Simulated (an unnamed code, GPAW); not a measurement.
# MgZnTe2 (model structure): optical spectrum from first principles, part 2 of 3

Wanted: where MgZnTe2 (model structure) starts to absorb, how strongly, and its refractive index. The cell was made here by substitution or stacking, whether or not such a phase is known. It was built so: 1 of the 2 Mg atoms of the cell replaced by Zn in the P6_3mc structure of MgTe. The cell is first relaxed with the unnamed code.

GPAW 26.7.0; DFT, PBE, plane-wave PAW (GPAW data sets), scalar-relativistic, RPA, optical limit.

So far: Set-up; Relaxation.

## 3. Ground state

First the ground state: is it a metal or has it a gap?

This step: DFT, PBE, plane-wave PAW (GPAW data sets), scalar-relativistic, ground state (GPAW 26.7.0).

Contents of gs.py:

```python
from ase import Atoms
from ase.dft.bandgap import bandgap
from gpaw import GPAW, PW, FermiDirac

atoms = Atoms(['Te', 'Te', 'Zn', 'Mg'],
              cell=[[4.472881409210, 0.000000003001, 0.000000000000],
                    [-2.236440707204, 3.873628926991, 0.000000000000],
                    [0.000000000000, 0.000000000000, 7.389951220500]],
              scaled_positions=[[0.666666666667, 0.333333333333, 0.868690831200],
                                [0.333333333333, 0.666666666667, 0.389304609400],
                                [0.666666666667, 0.333333333333, 0.505659397800],
                                [0.333333333333, 0.666666666667, 0.006345161500]],
              pbc=[True, True, True])
atoms.calc = GPAW(mode=PW(450), xc='PBE', kpts={'size': (6, 6, 3), 'gamma': True},
                  occupations=FermiDirac(0.05), maxiter=150, txt='gs.txt')
print('energy (eV)', atoms.get_potential_energy())
print('Fermi level (eV)', atoms.calc.get_fermi_level())
print('valence electrons', atoms.calc.get_number_of_electrons())
print('gap (eV)', bandgap(atoms.calc, output=None)[0])
print('direct gap (eV)', bandgap(atoms.calc, direct=True, output=None)[0])
atoms.calc.write('gs.gpw')
```

The run is started by

```
> OMP_NUM_THREADS=1 python gs.py
```

Numbers of over 12 decimals in the logs are rounded to 6 here.

The log of the run:

```text
__  _  _
 | _ |_)|_||  |
 |__||  | ||/\| - 26.7.0

Versions:
  Python: 3.12.14
  ASE:    3.29.0
  Numpy:  2.5.5
  Scipy:  1.18.1
  Libxc:  7.0.0

Input parameters:
  mode=PW(ecut=450.000000),
  kpts=MonkhorstPack(size=(6, 6, 3), gamma=True),
  maxiter=150,
  occupations=Occupations(name='fermi-dirac', width=0.05, fixmagmom=False),
  xc=XC(name='PBE')

Diagonalizing LCAO Hamiltonian
Converting LCAO to pw mode

            Te

        Te  Zn

        Mg

Atoms  # Å, Bohr magnetons
|   | symbol |         x |        y |        z |    initial magnetic moments |
| 0 |     Te |  2.236441 | 1.291210 | 6.419583 | ( 0.0000,  0.0000,  0.0000) |
| 1 |     Te | -0.000000 | 2.582419 | 2.876942 | ( 0.0000,  0.0000,  0.0000) |
| 2 |     Zn |  2.236441 | 1.291210 | 3.736798 | ( 0.0000,  0.0000,  0.0000) |
| 3 |     Mg | -0.000000 | 2.582419 | 0.046890 | ( 0.0000,  0.0000,  0.0000) |

Unit cell  # Å
| periodic |         x |        y |        z |  lengths |     angles |
|      yes |  4.472881 | 0.000000 | 0.000000 | 4.472881 |  90.000000 |
|      yes | -2.236441 | 3.873629 | 0.000000 | 4.472881 |  90.000000 |
|      yes |  0.000000 | 0.000000 | 7.389951 | 7.389951 | 120.000000 |

Number of symmetries: 6
Symmetry operations  # r_c * U_cc + t_c -> r_c
|   | kind |            matrix            |
| 0 |  σ   |  1, 1, 0,  0,-1, 0,  0, 0, 1 |
| 1 |  E   |  1, 0, 0,  0, 1, 0,  0, 0, 1 |
| 2 |  C3  |  0, 1, 0, -1,-1, 0,  0, 0, 1 |
| 3 |  σ   |  0,-1, 0, -1, 0, 0,  0, 0, 1 |
| 4 |  σ   | -1, 0, 0,  1, 1, 0,  0, 0, 1 |
| 5 |  C3  | -1,-1, 0,  1, 0, 0,  0, 0, 1 |

BZ-sampling:
  Number of BZ points: 108
  Number of IBZ points: 17

  Monkhorst-Pack size: [6, 6, 3]
  Monkhorst-Pack shift: [0.083333, 0.083333, 0.0]

K-points  # in reciprocal-cell coordinates
|     |                                coordinates |     weight |
|   0 | (  0.00000000,   0.00000000,   0.00000000) | 0.00925926 |
|   1 | (  0.00000000,   0.00000000,   0.33333333) | 0.01851852 |
|   2 | (  0.16666667,   0.00000000,  -0.33333333) | 0.05555556 |
|   3 | (  0.16666667,   0.00000000,   0.00000000) | 0.05555556 |
|   4 | (  0.16666667,   0.00000000,   0.33333333) | 0.05555556 |
|   5 | (  0.33333333,  -0.16666667,   0.00000000) | 0.05555556 |
|   6 | (  0.33333333,  -0.16666667,   0.33333333) | 0.11111111 |
|   7 | (  0.33333333,   0.00000000,  -0.33333333) | 0.05555556 |
|   8 | (  0.33333333,   0.00000000,   0.00000000) | 0.05555556 |
|   9 | (  0.33333333,   0.00000000,   0.33333333) | 0.05555556 |
| ... |                                            |            |
|  16 | (  0.50000000,   0.50000000,   0.33333333) | 0.05555556 |

Plane wave coefficients: 2814
Cutoff: 450.000000 eV

Spin-components: 1 (collinear spins)
Bands:           25
Projectors:      21
Spin-degeneracy: 2
Datatype:        complex128

Parallelization:
  kpt:    1
  domain: 1
  band:   1

Density:
  Valence electrons: 34.0
  Components: 1
  Grid points: [24 24 40]
  Charge: 0.0  # |e|

Potential:
  Grid points: [24 24 40]

species:
  Te:
    name:    Tellurium
    id:
    Z:       52.0
    valence: 6
    core:    46
    charge:  0.0  # [|e|]
    compensation charges:
      type: gauss
      rc: 0.36  # [Å]
      lmax: 2
    cutoffs:
      filter: 2.09  # [Å]
      core: 3.17  # [Å]
    projectors
    | kind |    occ | energy [eV] | rcut [Å] |
    |   5s |  2.000 |     -15.089 |    1.180 |
    |   5p |  4.000 |      -5.955 |    1.196 |
    |    s |        |      12.123 |    1.180 |
    |    p |        |      21.256 |    1.196 |
    |    d |        |       0.000 |    1.238 |

    Using partial waves for Te as LCAO basis

  Zn:
    name:    Zinc
    id:
    Z:       30.0
    valence: 12
    core:    18
    charge:  0.0  # [|e|]
    compensation charges:
      type: gauss
      rc: 0.37  # [Å]
      lmax: 2
    cutoffs:
      filter: 2.14  # [Å]
      core: 2.28  # [Å]
    projectors
    | kind |    occ | energy [eV] | rcut [Å] |
    |   4s |  2.000 |      -5.977 |    1.286 |
    |   4p |  0.000 |      -1.117 |    1.270 |
    |   3d | 10.000 |     -10.142 |    1.180 |
    |    s |        |      21.234 |    1.286 |
    |    p |        |      26.095 |    1.270 |
    |    d |        |      17.070 |    1.180 |

    Using partial waves for Zn as LCAO basis

  Mg:
    name:    Magnesium
    id:
    Z:       12.0
    valence: 10
    core:    2
    charge:  0.0  # [|e|]
    compensation charges:
      type: gauss
      rc: 0.33  # [Å]
      lmax: 2
    cutoffs:
      filter: 1.86  # [Å]
      core: 0.54  # [Å]
    projectors
    | kind |    occ | energy [eV] | rcut [Å] |
    |   2s |  2.000 |     -79.840 |    1.090 |
    |   3s |  2.000 |      -4.705 |    1.090 |
    |   2p |  6.000 |     -46.613 |    1.085 |
    |   3p |  0.000 |      -1.330 |    1.085 |
    |    d |        |       0.000 |    1.037 |

    Using partial waves for Mg as LCAO basis

Reference energy: -423892.338409  # eV

eigensolver:
  PPCG
  Converge bands: occupied
  niter=2

density mixing:
  MSR1-Mixer
  Pratt-step length: 0.05
  Maximum mixing coefficient: 0.75
  Old densities: 10
  SVD Regularization: 0.005
  Good broyden scale: 1.0
  Trust region scale: 1.0
  Backstep threshold: 4.0
  History deletion threshold: 6.0
  Fourier metric: weight=20.0, sigma=0.015

occupation numbers:
  Fermi-Dirac:
    width: 0.0500  # eV

poisson solver:
  ecut: 3600.000000  # eV

xc functional:
  name: PBE with 2 nearest neighbor stencil

convergence criteria:
- Maximum [total energy] change in last 3 cyles: 0.0005 eV / valence electron
- Maximum integral of absolute [dens]ity change: 0.0001 electrons / valence electron
- Maximum integral of absolute [eigenst]ate change: 4e-08 eV^2 / valence electron
maximum number of iterations: 150

SCF iterations
|iter     |      energy | eigst |  dens |
|iter:   1||  -12.080229 | +0.32 |       |
|iter:   2||  -12.023790 | -1.70 | -1.24 |
|iter:   3||  -11.792851 | -1.45 | -1.28 |
|iter:   4||  -11.794464 | -2.05 | -1.76 |
|iter:   5||  -11.792836c| -2.91 | -2.20 |
|iter:   6||  -11.792870c| -3.85 | -2.47 |
|iter:   7||  -11.792897c| -4.68 | -3.14 |
|iter:   8||  -11.792920c| -5.20 | -3.43 |
|iter:   9||  -11.792921c| -6.67 | -4.45c|
|iter:  10||  -11.792921c| -7.44c| -5.03c|

Converged in 10 steps
Energy contributions relative to reference atoms: (reference = -423892.338409)

Energy contributions:
  Kinetic:          20.514092
  Coulomb:         -18.691605
  Zero:              0.334124
  External:          0.000000
  Xc:              -13.949531
  Entropy:          -0.000000
  Spinorbit:         0.000000
  ----------------------------
  Free energy:     -11.792921
  Extrapolated:    -11.792921

dipole moment: (-0.427762, 0.246822, -5.725667)  # |e|*Ang

Fermi level: 3.376
Eigenvalues  # (at kpt = [0.000, 0.000, 0.000])
| band index |      eig [eV] | occ [0-2] |
|          0 |       -72.711 |     2.000 |
|        ... |               |           |
|          9 |        -3.516 |     2.000 |
|         10 |        -3.516 |     2.000 |
|         11 |        -1.316 |     2.000 |
|         12 |         2.082 |     2.000 |
|         13 |         2.082 |     2.000 |
|         14 |         2.634 |     2.000 |
|         15 |         2.737 |     2.000 |
|         16 |         2.737 |     2.000 |
|         17 |         3.966 |     0.000 |
|         18 |         5.469 |     0.000 |
|         19 |         7.542 |     0.000 |
|         20 |         7.542 |     0.000 |
|         21 |         7.783 |     0.000 |
|         22 |         8.769 |     0.000 |
|         23 |         8.769 |     0.000 |
|         24 |        10.372 |     0.000 |

Gap: 1.229 eV
Transition (v -> c):
  (s=0, k=0, n=16, [0.00, 0.00, 0.00]) -> (s=0, k=0, n=17, [0.00, 0.00, 0.00])
No difference between direct/indirect transitions

--- standard output ---
energy (eV) -11.792921
Fermi level (eV) 3.375697
valence electrons 34.0
gap (eV) 1.229310
direct gap (eV) 1.229310
```

Read-outs, printed or worked out from the files:

```
energy                 : -11.79 eV
Fermi energy           : 3.376 eV
gap on the k-mesh      : 1.229 eV
direct gap on the mesh : 1.229 eV
electrons              : 34
```

There is a gap, 1.23 eV on this mesh (points off the mesh can give less), so no carriers' term is needed.

## 4. Bands for the response

The response needs many more empty bands than the density does.

This step: DFT, PBE, plane-wave PAW (GPAW data sets), scalar-relativistic, bands at fixed density (GPAW 26.7.0).

Contents of nscf.py:

```python
from ase.dft.bandgap import bandgap
from gpaw import GPAW, FermiDirac

calc = GPAW('gs.gpw').fixed_density(kpts={'size': (8, 8, 4), 'gamma': True}, nbands=82, convergence={'bands': 76},
                                    occupations=FermiDirac(0.001), txt='nscf.txt')
print('gap (eV)', bandgap(calc, output=None)[0])
print('direct gap (eV)', bandgap(calc, direct=True, output=None)[0])
print('top band over the Fermi level (eV)', min(calc.get_eigenvalues(kpt=k)[75] for k in range(len(calc.get_ibz_k_points()))) - calc.get_fermi_level())
calc.write('full.gpw', mode='all')
```

The run is started by

```
> OMP_NUM_THREADS=1 python nscf.py
```

The log of the run:

```text
Diagonalizing LCAO Hamiltonian
Converting LCAO to pw mode
convergence criteria:
- Maximum integral of absolute [eigenst]ate change: 4e-08 eV^2 / valence electron
maximum number of iterations: 150

SCF iterations
|iter     |      energy | eigst |  dens |
|iter:   1||             | +3.99 |       |
|iter:   2||             | +2.94 |       |
|iter:   3||             | +2.20 |       |
|iter:   4||             | +1.62 |       |
|iter:   5||             | +1.26 |       |
|iter:   6||             | +0.87 |       |
|iter:   7||             | +0.55 |       |
|iter:   8||             | +0.12 |       |
|iter:   9||             | -0.26 |       |
|iter:  10||             | -0.73 |       |
|iter:  11||             | -1.15 |       |
|iter:  12||             | -1.63 |       |
|iter:  13||             | -2.06 |       |
|iter:  14||             | -2.50 |       |
|iter:  15||             | -2.90 |       |
|iter:  16||             | -3.36 |       |
|iter:  17||             | -3.75 |       |
|iter:  18||             | -4.20 |       |
|iter:  19||             | -4.58 |       |
|iter:  20||             | -5.00 |       |
|iter:  21||             | -5.35 |       |
|iter:  22||             | -5.80 |       |
|iter:  23||             | -6.16 |       |
|iter:  24||             | -6.62 |       |
|iter:  25||             | -7.01 |       |
|iter:  26||             | -7.37 |       |
|iter:  27||             | -7.72c|       |
SCF steps: 27
  __  _  _
 | _ |_)|_||  |
 |__||  | ||/\| - 26.7.0

Versions:
  Python: 3.12.14
  ASE:    3.29.0
  Numpy:  2.5.5
  Scipy:  1.18.1
  Libxc:  7.0.0

Input parameters:
  mode=PW(ecut=450.000000),
  convergence={'bands': 76},
  gpts=array([24, 24, 40]),
  kpts=MonkhorstPack(size=(8, 8, 4), gamma=True),
  maxiter=150,
  nbands=82,
  occupations=Occupations(name='fermi-dirac', width=0.001, fixmagmom=False),
  parallel={},
  xc=XC(name='PBE')

--- standard output ---
gap (eV) 1.229310
direct gap (eV) 1.229310
top band over the Fermi level (eV) 28.871465
```

(Part 2 of 3 ends here.)

[Machine, clock and banner lines and Python warnings are left out of the logs.]

[Logs are printed without paths, hosts, clocks, repeated set-up lines and the standing remarks that a program may print on its own settings, such as how far it seeks lower states.]

[Hosts, paths, dates, database ids (printed as entryN), source tags and the programs' standing remarks are cut or masked in the printed files.]
